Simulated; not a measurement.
# What H2Pb (model cell, started as CdI2 type) distorts into

Wanted: the energy along a soft mode of H2Pb (model cell, started as CdI2 type) and the structure at the end.

Method: DFT r2SCAN, scalar-relativistic, plane waves, PAW.

The structure was built from a prototype and need not be the compound's stable phase.

### 1. The starting structure

The structure is trigonal, space group P-3m1 (No. 164). The conventional cell has a = 3.726 Å, b = 3.726 Å, c = 3.530 Å, α = 90.00°, β = 90.00°, γ = 120.00°. Nearest to Pb lie 6 H at 2.30 Å. Nearest to H lie 3 Pb at 2.30 Å. Farther neighbours are not listed.

### 2. Response at finite wavevector

The cell comes from relaxations at this level that are not shown. The mesh has a single point along some directions, so zone-edge points there are not solved. Linear response on a 1×1×2 q mesh gives force constants as far as a supercell of that size would.

input.yaml reads:

```yaml
crystal:
  lattice:
    - [3.726359432, 0.0, 0.0]
    - [-1.863179716, 3.2271219317, 0.0]
    - [0.0, 0.0, 3.5297147904]
  atoms:
    - { symbol: Pb, position: [0.0, 0.0, 0.0] }
    - { symbol: H, position: [0.3333333333, 0.6666666667, 0.2296328954] }
    - { symbol: H, position: [0.6666666667, 0.3333333333, 0.7703671046] }
kpoints:
  mp_grid: { grid: [12, 12, 12] }
hamiltonian:
  xc: r2scan
scf:
  occupations: { method: methfessel_paxton, width: 0.15 }
output:
  eigenvalues: true
phonons:
  method: dfpt
  qmesh: [1, 1, 2]
  temperatures: { t_max: 1000, t_step: 50 }
  qpath:
    path:
      - [[0.0, 0.0, 0.0], [0.5, 0.0, 0.0], [0.33333333, 0.33333333, 0.0], [0.0, 0.0, 0.0], [0.0, 0.0, 0.5], [0.5, 0.0, 0.5], [0.33333333, 0.33333333, 0.5], [0.0, 0.0, 0.5]]
      - [[0.5, 0.0, 0.5], [0.5, 0.0, 0.0]]
      - [[0.33333333, 0.33333333, 0.5], [0.33333333, 0.33333333, 0.0]]
    npoints: 10
```

Launch:

```console
> dft run input.yaml --threads 4 --pin off --max-ram 7168MiB --backend cpu --events-out ev --progress --plain --runs-dir out
```

Numbers of over 12 decimals in the logs are rounded to 6 here.

The log of the run:

```text
Engine: dft, aarch64-unknown-linux-gnu
Pseudopotentials: kind: paw
Pseudopotential: Pb, paw, valence charge 14, recommended cutoff 500 eV (meta_gga), Pb.paw
Pseudopotential: H, paw, valence charge 1, recommended cutoff 500 eV (meta_gga), H.paw
Functional definition: r2SCAN
  parameter k0 = 0.174
  parameter k1 = 0.065
  parameter a1 = 4.9479
  exchange = r2scan_x(k0 = k0, k1 = k1, a1 = a1)
  correlation = r2scan_c
Crystal: 3 atoms, lattice volume = 42.446 Å³
Basis set: ecut = 500 eV, 1117 PW (Γ), exchange–correlation on 150×150×135 points (125 copies of the dense FFT grid, shifted against one another)
Bands: 12, of which v1, the nominal top of the filled ones, is band 8 counted from 1 (7 counted from 0)
Symmetry: 12 space group operations
k-points: 476 of 1728 (irreducible under 2 space group operations, time reversal used)
Non-local potential: Pb, projectors of the file, l = 0: 2, l = 1: 2, l = 2: 2, l = 3: 2
Non-local potential: H, projectors of the file, l = 0: 2, l = 1: 1
PAW form: soft (Blöchl's): semilocal exchange-correlation on the pseudo side does not see the compensation charge
PAW frozen core: Pb, regenerated for the run's functional (the file was generated under x = pbe(κ = 0.804, μ = 0.219515), c = pbe(β = 0.066725))
PAW one-centre angular grid: Pb, 590 points (default); XC on 160 Gauss nodes
PAW one-centre angular grid: H, 302 points (default); XC on 160 Gauss nodes
Initial density: superposition of atomic densities (neutral atoms: chi_scale 0, normalization atom), corrected by the library's trained network
Initial wavefunctions: pseudopotential atomic-orbital guess
Functional: x = r2scan, c = r2scan; τ floored in thin density (d = 2e-4 eV/Å³)
SCF iter   1: F=—  HF=-11951.211476 eV  |F-HF|=—  |Δ(HF+E_count)|=         —  Δρ=6.48e-3  dr2=1.04e-2  dr2_τ=1.61e-3  ethr=1.77e-3  ⟨swp⟩=5.3  Hψ=33849  notcnv=0
preconditioner: auto → none  [metal: Δε(μ)=0.009 eV  Ē_g=18.175 eV  σ=0.150 eV  W_gap=0.05  n_scr=8 (ndim 8)  ℏωp=22.8 eV  f_vac=0.000  D(μ)=0.55/eV (n_scr^D=0)  sad-step TF]
SCF iter   2: F=—  HF=-11951.220877 eV  |F-HF|=—  |Δ(HF+E_count)|=   9.40e-3  S|Δr|=    0.00e0  Δρ=3.57e-3  dr2=3.93e-3  dr2_τ=6.61e-5  ethr=6.53e-5  ⟨swp⟩=3.0  Hψ=15126  notcnv=0  defer=41
SCF iter   3: F=—  HF=-11951.220642 eV  |F-HF|=—  |Δ(HF+E_count)|=   2.35e-4  S|Δr|=    0.00e0  Δρ=9.62e-4  dr2=4.01e-4  dr2_τ=7.87e-6  ethr=2.46e-5  ⟨swp⟩=3.0  Hψ=9487  notcnv=0  defer=41
SCF iter   4: F=—  HF=-11951.220531 eV  |F-HF|=—  |Δ(HF+E_count)|=   1.11e-4  S|Δr|=    0.00e0  Δρ=2.21e-4  dr2=1.23e-5  dr2_τ=6.58e-7  ethr=2.51e-6  ⟨swp⟩=2.9  Hψ=9462  notcnv=0  defer=41
SCF iter   5: F=—  HF=-11951.220539 eV  |F-HF|=—  |Δ(HF+E_count)|=   8.62e-6  S|Δr|=    0.00e0  Δρ=6.03e-5  dr2=1.85e-6  dr2_τ=3.01e-8  ethr=7.69e-8  ⟨swp⟩=2.0  Hψ=7132  notcnv=0  defer=41
SCF iter   6: F=—  HF=-11951.220540 eV  |F-HF|=—  |Δ(HF+E_count)|=   9.49e-7  S|Δr|=    0.00e0  Δρ=1.87e-5  dr2=1.53e-7  dr2_τ=1.42e-9  ethr=1.15e-8  ⟨swp⟩=2.0  Hψ=6683  notcnv=0  defer=41
SCF iter   7: F=—  HF=-11951.220540 eV  |F-HF|=—  |Δ(HF+E_count)|=   4.34e-9  S|Δr|=    0.00e0  Δρ=2.65e-6  dr2=3.66e-9  dr2_τ=1.87e-11  ethr=9.58e-10  ⟨swp⟩=2.0  Hψ=6601  notcnv=0  defer=41
SCF iter   8: F=—  HF=-11951.220540 eV  |F-HF|=—  |Δ(HF+E_count)|=  9.09e-12  S|Δr|=    0.00e0  Δρ=6.79e-7  dr2=1.71e-10  dr2_τ=1.91e-12  ethr=2.29e-11  ⟨swp⟩=2.5  Hψ=8271  notcnv=0  defer=41
SCF iter   9: F=-11951.220540 eV  HF=-11951.220540 eV  |F-HF|=5.46e-12  |Δ(HF+E_count)|=  4.37e-11  S|Δr|=    0.00e0  Δρ=7.50e-8  dr2=1.89e-12  dr2_τ=7.85e-14  ethr=1.00e-12  ⟨swp⟩=5.9  Hψ=33602  notcnv=0
SCF 1 converged in 9 iterations: F = -11951.220540 eV  dr2 = 1.89e-12
  greatest PAW one-centre occupation: 0.979 electrons in one spin orbital (limit 2), on the Pb atom at site 0 (counted from 0), in its partial waves of l = 2
phonons: the bands overlap, so this run is a metal and interpolates without the dipole-dipole term. If the crystal is really an insulator or semiconductor, its LO-TO splitting is missing
DFPT response loops at Γ: preconditioner auto → Kerker (q_TF=auto, 2.319 Å⁻¹) (partly filled bands, converged f_vac=0.000); β = 1.00, the filter's whole step (`scf.mixing.beta` (0.50) is not read by the response loops under this deck's `scf.mixing.preconditioner`; to damp them name `kerker` or `kerker_dos`, under which they read `scf.mixing.beta`, and type it under 1.00, their step now; both keys bind the ground state too); Broyden in place of MSR1
NSCF: frozen V_eff on 193 k-points
WARN: eigensolver did not converge in 3 slots of this pass, the one above among them; of largest residual over every band (k=16): 1 band(s) unlocked (lowest unlocked band 11, counted from 0; max residual 4.00e-5 eV among the unlocked bands, 4.00e-5 eV over every band); of lowest unlocked band (k=10): band 11
NSCF: frozen V_eff on 952 k-points
DFPT response loops at q = (0, 0, -0.5) (fractional): mixed as the last ones told, above
SCF converged after 9 iterations
Stability not checked: this state was not tested for a lower state beside it, because cold or Methfessel-Paxton smearing, or corrected tetrahedra, fill the levels in a way that the test cannot read (fill_not_monotonic; see scf.lower_state_search)
Free energy (F): -11951.220540 eV
Harris-Foulkes:  -11951.220540 eV  (|F-HF|=5.46e-12)
Internal energy: -11951.220056 eV  (E = F + TS)
E sigma→0 (E₀):  -11951.220419 eV
Entropy (-TS):   -0.000484 eV (-0.161 meV/atom)
Fermi energy:    7.319374 eV
--- Per-component energies (eV) ---
  E_band       = -88.941499
  E_kinetic    = 313.489511
  E_local      = -1199.331432  (includes V_loc(G=0)·N_el)
  E_nonlocal   = 353.653118
  E_hartree    = 472.338308
  E_xc         = -225.462477
  E_vxc        = -168.952017  (∫ρ·V_xc dr)
  E_paw        = -10434.434512  (= ΣΔE_a)
  E_vpaw       = -344.069655  (= ΣTr[D̂ρ^β])
  E_aug_tail   = -0.000745  (compensation charges beyond the density's cutoff)
  E_vtau       = 11.593076  (kinetic-family band-sum trace: ∫τ·v_τ [+ j·A + Jᵃ·Aᵃ] dr)
  E_ewald      = -1232.437331
  E_core_change = 0.965502  (= ΣΔE_core)
  E_smearing   = -0.000484  (= −TS)
  E_closure    = 0.000000  (closes the sum)
  Σ components = -11951.220540   (vs F -11951.220540, Δ=0.00e0)
--- Band table (eV; the first three rows and the last of 476) ---
  k-point 0: bands = [... 4 lower, -10.1399, -4.4790, 5.6932, 9.6215, 11.9311, 11.9311, 13.1090, 14.3404]
  k-point 1: bands = [... 4 lower, -10.1448, -4.4059, 5.4431, 9.6783, 12.0135, 12.0135, 12.2896, 15.5675]
  k-point 2: bands = [... 4 lower, -10.1580, -4.1915, 4.7567, 9.8357, 11.4791, 12.2495, 12.2495, 17.1873]
  k-point 475: bands = [... 4 lower, -10.0732, -0.2996, 3.7906, 3.8297, 6.6681, 10.1511, 10.6254, 17.2231]
--- Phonons (Γ-DFPT): 4 representative perturbations + reference, on 476 of 1728 k-points (Σ response iterations 31) ---
  k mesh reduced under 2 symmetry operations, with k and −k counted as one. Each operation leaves every solved perturbation unchanged. A smaller set is not considered because the functional reads the kinetic-energy density
  ASR residual: 8.171e-5 → 0.000e0 eV/Å²; symmetrization residual: 1.333e-6 eV/Å²
  ASR residual per site (eV/Å²): 8.17e-5 2.67e-5 2.67e-5
  Γ frequencies (cm⁻¹): -310.34 -310.34 0.00 0.00 0.00 408.83 805.61 870.37 870.37
--- Phonons (arbitrary-q DFPT): 2 irreducible q on the 1×1×2 mesh ---
  q = [0.0000, 0.0000, 0.0000] (star 1, of the zone-centre solve; hermiticity 1.69e-6, symmetrization 1.53e-7): -310.34 -310.34 -0.00 0.00 0.00 408.83 805.61 870.37 870.37
  q = [0.0000, 0.0000, -0.5000] (star 1, 4 solved perturbations in 1338 linear systems a pass and spin channel, the states on 476 of 1728 k-point pairs; hermiticity 1.76e-6, symmetrization 8.75e-12): -52.87 -52.87 63.98 201.70 201.70 711.87 757.98 838.84 838.84
  sum rule: each row above includes the acoustic sum rule's correction from the zone centre's row sums; it moved no ω² by more than (2.68 cm⁻¹)²
  mesh force constants: q→R imaginary residual 0.00e0; ASR residual 8.171e-5 → 0.000e0 eV/Å²; symmetrization residual 8.882e-16 eV/Å²
  interpolated dispersion: 93 rows × 9 modes
  density of states and harmonic sums: on the 19×19×18 q-mesh, interpolated from the force constants of a 1×1×2 supercell (no non-analytic term)
  largest difference from the sums on the solved wave vectors: F 1.71e-1 eV, S 2.99e-4 and C_V 1.30e-4 eV/K
  zero-point energy: 0.225191 eV/cell   skipped modes (ω ≤ 0): 1283, of them read as no rigid motion or as one in doubt: 1280 (2.000e0 modes/cell left out, lowest -310.34 cm⁻¹)   left out of the sums: 2.22e-1 of the cell's modes: C_V's classical limit lies that fraction below 3 k_B per atom; for a crystal, a wire or a layer, F and S can be off by more, and a phonons.interpolated_qmesh denser along its periods is the remedy for the sampling
```

The job ended after 15 min (4 threads of Arm Neoverse N1, shared host; peak memory 1.7 GiB).

This step gave:

```
volume per atom                                               : 14.15 Å³
gap on the k-mesh                                             : 0 eV
sum-rule residual before enforcement                          : 8.17e-5 eV/Å²
point group                                                   : -3m
highest optical mode at the zone centre (no LO-TO term)       : 870.4 cm⁻¹
lowest optical zone-centre mode                               : -310.3 cm⁻¹
lowest mode on the q mesh (acoustic modes at Γ apart)         : -310.3 cm⁻¹
highest frequency at a solved wavevector (no LO-TO term at Γ) : 870.4 cm⁻¹
```

Frequencies (cm⁻¹) solved at each irreducible wavevector; negative means imaginary. Frequencies by wavevector, by row:

```tsv
q in reciprocal lattice units	star	mode 1	mode 2	mode 3	mode 4	mode 5	mode 6	mode 7	mode 8	mode 9
0 0 0	1	-310.3	-310.3	0	0	0	408.8	805.6	870.4	870.4
0 0 -0.5	1	-52.9	-52.9	64	201.7	201.7	711.9	758	838.8	838.8
```

Symmetry leaves 2 wavevectors to solve. The lowest mode among them, the acoustic zeros apart, lies at Γ and is imaginary, 310.3i cm⁻¹, so the energy falls along it.

### 3. The mode frozen in, largest atomic shift 0 Å

The mode followed lies at Γ with frequency 310.3i cm⁻¹ and is 2-fold degenerate, the softest among the wavevectors solved. At small amplitude the distorted cell has space group no. 8 by a symmetry search on the positions. The undistorted cell that holds it gives the zero of energy on the same k mesh.

input.yaml, the sections that differ from step 2:

```yaml
output:
  forces: true
  stress: true
  eigenvalues: true
# crystal, kpoints, hamiltonian, scf: as in step 2
# phonons: removed
```

The log of the run:

```text
[...]
Crystal: 3 atoms, lattice volume = 42.446 Å³
Basis set: ecut = 500 eV, 1117 PW (Γ), exchange–correlation on 120×120×108 points (64 copies of the dense FFT grid, shifted against one another)
Bands: 12, of which v1, the nominal top of the filled ones, is band 8 counted from 1 (7 counted from 0)
Symmetry: 12 space group operations
[...]
k-points: 193 of 1728
[...]
--- Band table (eV; the first three rows and the last of 193) ---
  k-point 0: bands = [... 4 lower, -10.1399, -4.4790, 5.6932, 9.6215, 11.9311, 11.9311, 13.1090, 14.3404]
  k-point 1: bands = [... 4 lower, -10.1448, -4.4059, 5.4431, 9.6782, 12.0135, 12.0135, 12.2896, 15.5675]
  k-point 2: bands = [... 4 lower, -10.1580, -4.1915, 4.7567, 9.8356, 11.4791, 12.2495, 12.2495, 17.1872]
  k-point 192: bands = [... 4 lower, -10.0877, 0.6128, 3.3518, 3.3518, 6.5438, 9.6390, 9.6390, 19.2614]
[key lines of the parts left out:]
SCF converged after 7 iterations
Free energy (F): -11951.220540 eV
Fermi energy:    7.319369 eV
P = ⅓ Tr σ = 0.0006 GPa (0.006 kbar)
```

Run time: 16 s. Hardware: 4 threads; peak memory 0.5 GiB.

This step gave:

- pressure: 6.31e-4 GPa
- energy from the undistorted cell: 0 meV/atom

The run ends at a pressure of 0.00 GPa, with forces up to 1.0e-4 eV/Å.

### 4. The mode frozen in, largest atomic shift 0.22 Å

The atoms are moved along the unstable eigenvector, the largest shift by 0.22 Å, with the cell fixed.

input.yaml, the sections that differ from step 3:

```yaml
crystal:
  lattice:
    - [3.726359432, 0.0, 0.0]
    - [-1.863179716, 3.2271219317, 0.0]
    - [0.0, 0.0, 3.5297147904]
  atoms:
    - { symbol: Pb, position: [0.0006632971, 0.0003316485, 0.0] }
    - { symbol: H, position: [0.2651611339, 0.6325805669, 0.2296328954] }
    - { symbol: H, position: [0.5984944672, 0.2992472336, 0.7703671046] }
# kpoints, hamiltonian, scf, output: as in step 3
```

The log of the run:

```text
[...]
Crystal: 3 atoms, lattice volume = 42.446 Å³
Basis set: ecut = 500 eV, 1117 PW (Γ), exchange–correlation on 120×120×108 points (64 copies of the dense FFT grid, shifted against one another)
Bands: 12, of which v1, the nominal top of the filled ones, is band 8 counted from 1 (7 counted from 0)
Symmetry: 2 space group operations
[...]
--- Band table (eV; the first three rows and the last of 476) ---
  k-point 0: bands = [... 4 lower, -10.1210, -4.5159, 5.6590, 9.5359, 11.8996, 12.0554, 13.1539, 14.3792]
  k-point 1: bands = [... 4 lower, -10.1258, -4.4428, 5.4092, 9.5907, 11.9821, 12.0253, 12.4679, 15.5851]
  k-point 2: bands = [... 4 lower, -10.1389, -4.2285, 4.7238, 9.7422, 11.4688, 12.2185, 12.4647, 17.1751]
  k-point 475: bands = [... 4 lower, -10.0510, -0.1716, 2.2680, 5.0772, 6.7034, 10.8644, 12.2629, 13.4362]
[key lines of the parts left out:]
SCF converged after 7 iterations
Free energy (F): -11951.232558 eV
Fermi energy:    7.368928 eV
P = ⅓ Tr σ = 0.8688 GPa (8.688 kbar)
```

The job ended after 41 s (4 threads; peak memory 0.73 GiB; 94 s of CPU time).

Numbers from this step:

```yaml
pressure: 0.8688 GPa
energy_from_the_undistorted_cell: -4.031 meV/atom
```

The energy, extrapolated to zero smearing, is -4.03 meV/atom against the undistorted cell.

The run ends at a pressure of 0.87 GPa, with forces up to 0.084 eV/Å.

### 5. Energy along the mode, all amplitudes (two of the runs are shown above)

An imaginary frequency means negative curvature, so the energy should fall and then rise again as anharmonic terms take over.

This step gave:

```
depth at the lowest point sampled  : 4.031 meV/atom
largest atomic shift at that point : 0.22 Å
```

Table of energy from the parent by largest atomic shift:

```tsv
largest atomic shift (Å)	energy from the parent (meV/atom)
0.000	0
0.040	-0.189
0.080	-0.739
0.140	-2.10
0.220	-4.03
0.320	-3.69
0.450	8.75
```

Displacement at unit largest shift by atom:

```tsv
atom	x (Å)	y (Å)	z (Å)	size
Pb1	0.008	0.005	0.000	0.009
H2	-0.866	-0.500	0.000	1.000
H3	-0.866	-0.500	0.000	1.000
```

The lowest of the steps tried is at 0.22 Å, 4.03 meV/atom below the parent; the bottom of the well need not coincide with a step.

[end of part 1 of 2]

[Logs are printed without paths, hosts, clocks, repeated set-up lines and the standing remarks that a program may print on its own settings, such as how far it seeks lower states.]

[Hosts, paths, dates, database ids (printed as entryN), source tags and the programs' standing remarks are cut or masked in the printed files.]
